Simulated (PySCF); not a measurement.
Gas-phase reaction: 2 H2CSiH2 + 2 (CH3)2Si → i-Si4H10 + 2 C3H5 (allyl)

Computed with PySCF and rigid-rotor harmonic-oscillator thermochemistry at 1 bar. † marks an energy on the PBE0/def2-TZVP geometry and frequencies; other levels use their own. MP2 and CCSD(T) freeze the core. Open shells (unrestricted): C3H5 (allyl) (multiplicity 2); the rest are closed-shell singlets. H2CSiH2, (CH3)2Si: computed as isolated molecules; such fragments, hydroxides, amides, oligomers or adducts are transient or little studied in the gas. MP2 isn't extrapolated to the basis-set limit. CCSD(T) isn't extrapolated to the basis-set limit. Warning, spin contamination: C3H5 (allyl) (CCSD(T)/def2-SVP†, MP2/def2-SVP†, MP2/def2-TZVPP†).

```
level              ΔH°(298 K), kJ
-----------------  --------------
BLYP/def2-TZVP†        (withheld)
CCSD(T)/def2-SVP†      (withheld)
MP2/def2-SVP†          (withheld)
MP2/def2-TZVPP†              -139
PBE/def2-SVP                 -248
PBE0/def2-SVP†               -273
r2SCAN/def2-TZVP†            -276
```

Q: What belongs in the gaps?

A: 
- BLYP/def2-TZVP†, ΔH°(298 K), kJ: -195
- CCSD(T)/def2-SVP†, ΔH°(298 K), kJ: -228
- MP2/def2-SVP†, ΔH°(298 K), kJ: -184
